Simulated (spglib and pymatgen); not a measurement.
Space group C2/c (No. 15); a = 6.795 Å, b = 10.528 Å, c = 7.556 Å, α = γ = 90.00°, β = 91.06°

```csv
atom,site,symmetry,x,y,z
Sm,8f,1,0.2307,0.3267,0.1755
Re,8f,1,0.1022,0.0920,0.4121
Re,4e,2,0.0000,0.5853,0.2500
B,8f,1,0.1978,0.0469,0.1314
B,8f,1,0.1273,0.7136,0.0205
B,8f,1,0.3955,0.0459,0.5341
```

**Question.** Which lines does a powder of this crystal give with Fe Kα radiation (λ = 1.93735 Å)?

**Answer.** Simulated powder pattern, Fe Kα, λ = 1.93735 Å (kinematic, ideal powder, no thermal factors, no anomalous dispersion; the 30 strongest lines at most, above 1 %, up to 2θ = 90°):

| 2θ (°) | d (Å) | I/Imax (%) | hkl |
|---|---|---|---|
| 25.92 | 4.319 | 11 | (021) |
| 29.72 | 3.778 | 6.5 | (002) |
| 36.08 | 3.128 | 84 | (112) |
| 39.16 | 2.891 | 6.7 | (-1 3 1) |
| 39.40 | 2.874 | 12 | (131) |
| 39.68 | 2.854 | 20 | (220) |
| 42.32 | 2.684 | 100 | (-2 2 1) |
| 43.19 | 2.632 | 18 | (040) |
| 45.54 | 2.503 | 7.0 | (202) |
| 45.88 | 2.486 | 50 | (041) |
| 47.30 | 2.415 | 8.0 | (-1 3 2) |
| 47.72 | 2.395 | 16 | (132) |
| 49.42 | 2.317 | 35 | (-1 1 3) |
| 49.95 | 2.294 | 14 | (-2 2 2) |
| 50.48 | 2.272 | 6.0 | (023) |
| 54.54 | 2.114 | 26 | (311) |
| 58.99 | 1.967 | 16 | (-1 3 3) |
| 59.54 | 1.951 | 23 | (133) |
| 63.59 | 1.838 | 19 | (331) |
| 65.05 | 1.802 | 6.9 | (-1 1 4) |
| 66.31 | 1.771 | 6.3 | (152) |
| 72.51 | 1.638 | 7.7 | (204) |
| 76.78 | 1.560 | 13 | (-4 0 2) |
| 76.83 | 1.559 | 12 | (260) |
| 83.66 | 1.452 | 6.6 | (025) |
| 83.84 | 1.450 | 6.4 | (-3 1 4) |
| 84.16 | 1.445 | 14 | (-2 6 2) |
| 85.92 | 1.421 | 11 | (352) |
| 87.07 | 1.406 | 6.0 | (-4 4 1) |
| 89.12 | 1.381 | 14 | (-1 5 4) |

The structure is the DFT-relaxed one (GGA, GGA+U or r2SCAN) of Materials Project entry mp-979418. By spglib and pymatgen, symprec 0.01 Å.
